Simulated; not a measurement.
Converging shifted k-point meshes: InCl (Cm, 4 atoms in the cell)

```
InCl
1.0
    2.21234    -6.23860     0.00000
    2.21234     6.23860     0.00000
    0.00000     0.00000     4.55778
In Cl
2 2
Direct
  0.38638   0.61362   0.26107
  0.61362   0.38638   0.75010
  0.15554   0.84446   0.26590
  0.84446   0.15554   0.76590
```

Computed with PBEsol, default PAW files made with PBE (plane waves).

Base settings: basis.ecutwfc = 420 eV; kpoints.mp_grid.grid = 6 6 6; hamiltonian.xc = pbesol; hamiltonian.pseudopotentials = {kind: paw} (the program's default PAW files); scf.occupations.method = fermi_dirac; scf.occupations.width = 0.05 eV.

In this ladder: kpoints.mp_grid.shift = 0.5 0.5 0.5.

Shifted meshes do not hold Γ, so a gap read on them misses any band edge there.

Only quantities that move along the ladder and can be compared are tabulated.

The count of work is k-points × plane waves × bands × iterations; it is no time. Core times come from one kind of shared machine, to one figure; runs under 30 s give none.

The starting cell comes from a database of computed structures (which also holds hypothetical and non-ambient phases and stackings), without a prior relaxation at this level. Its lattice was rescaled by up to half a per cent. One atom was moved a little off its site on purpose. The program's pressure includes its estimate of the finite-basis (Pulay) stress.

```csv
kpoints.mp_grid.grid,free energy less the last step's (meV/atom),pressure (GPa),largest difference of a force vector from the last step's (eV/Å),gap on the mesh (eV),count of work / last,core time / last (rough)
2 2 1,-201.53,-4.53,0.632,2.980,0.0016,–
2 2 2,-17.81,-2.40,0.208,2.813,0.0025,–
3 3 2,1.84,-2.13,0.051,2.515,0.0049,–
3 3 3,-2.49,-2.28,0.017,2.343,0.0070,–
4 4 3,-2.48,-2.27,0.012,2.528,0.011,–
4 4 4,0.39,-2.21,0.003,1.887,0.016,–
5 5 4,0.40,-2.20,0.004,1.729,0.025,–
5 5 5,-0.06,-2.21,0.002,1.858,0.032,–
6 6 5,-0.04,-2.21,0.002,1.817,0.044,–
6 6 6,-0.03,-2.21,0.001,1.661,0.051,–
7 7 6,-0.03,-2.21,0.001,1.669,0.069,–
8 8 7,0.02,-2.21,0.000,1.531,0.10,–
8 8 8,0.00,-2.21,0.000,1.612,0.12,0.2
9 9 9,0.00,-2.21,0.000,1.478,0.17,0.1
10 10 9,0.00,-2.21,0.000,1.471,0.20,0.2
11 11 10,0.00,-2.21,0.000,1.454,0.27,0.3
13 13 12,0.00,-2.21,0.000,1.411,0.45,0.3
14 14 13,0.00,-2.21,0.000,1.423,0.56,0.5
15 15 14,0.00,-2.21,0.000,1.419,0.69,0.6
17 17 16,0.00,-2.21,0.000,1.405,1.0,1
```

Coarsest kpoints.mp_grid.grid that holds the free energy within 2 meV/atom of the last step, with all finer ones: 4 4 4, at 0.016 of the last step's count of work; the step before is off by 2.5 meV/atom.

Coarsest kpoints.mp_grid.grid that holds the pressure within 0.05 GPa of the last step, with all finer ones: 4 4 4, at 0.016 of the last step's count of work; the step before is off by 0.06 GPa.

Two neighbours can agree and both be off: 3 3 3 and 4 4 3 differ by 0.02 meV/atom in the free energy, yet lie about 2.5 meV/atom from the last step.

The gap on the mesh jumps up and down from mesh to mesh; it is no smooth measure of convergence.

Keys are those of the program.
